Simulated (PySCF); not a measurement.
Gas-phase reaction: AlH + AlH3 + N2 + 2 Cl2 → 2 AlCl2NH2

Method: PySCF energies (xtb for GFN2) plus ideal-gas RRHO corrections (1 bar). † marks an energy on the PBE0/def2-TZVP geometry and frequencies; other levels use their own. CCSD(T) freezes the core. All species are closed-shell singlets. B3LYP is the form with VWN-RPA correlation. AlH3, AlCl2NH2: computed as isolated molecules; such fragments, hydroxides, amides, oligomers or adducts are transient or little studied in the gas. CCSD(T) isn't extrapolated to the basis-set limit; its ΔH°(298 K) is -1314.5 kJ in def2-SVP and -1343.0 kJ in def2-TZVPP. The harmonic model lacks anharmonicity and excited electronic states, which grow with temperature; levels with a mode under 35 cm⁻¹ are left out.

ΔH° and ΔS° at 298 K: B3LYP/def2-TZVP† -1299 kJ, -387 J/K; BLYP/def2-TZVP† -1230 kJ, -387 J/K; CCSD(T)/def2-SVP† -1315 kJ, -387 J/K; GFN2-xTB -1366 kJ, -378 J/K.

Question: With the heat capacities included, give log10 K (1 bar) at 1000, 1200, 1800, 2000, 2500 K from B3LYP/def2-TZVP†, BLYP/def2-TZVP†, CCSD(T)/def2-SVP†, GFN2-xTB.

Answer: 
| T (K) | B3LYP/def2-TZVP† | BLYP/def2-TZVP† | CCSD(T)/def2-SVP† | GFN2-xTB |
|---|---|---|---|---|
| 1000 | 48.0 | 44.4 | 48.8 | 52.0 |
| 1200 | 36.8 | 33.8 | 37.4 | 40.2 |
| 1800 | 18.2 | 16.2 | 18.6 | 20.6 |
| 2000 | 14.5 | 12.7 | 14.9 | 16.8 |
| 2500 | 7.9 | 6.4 | 8.2 | 9.8 |
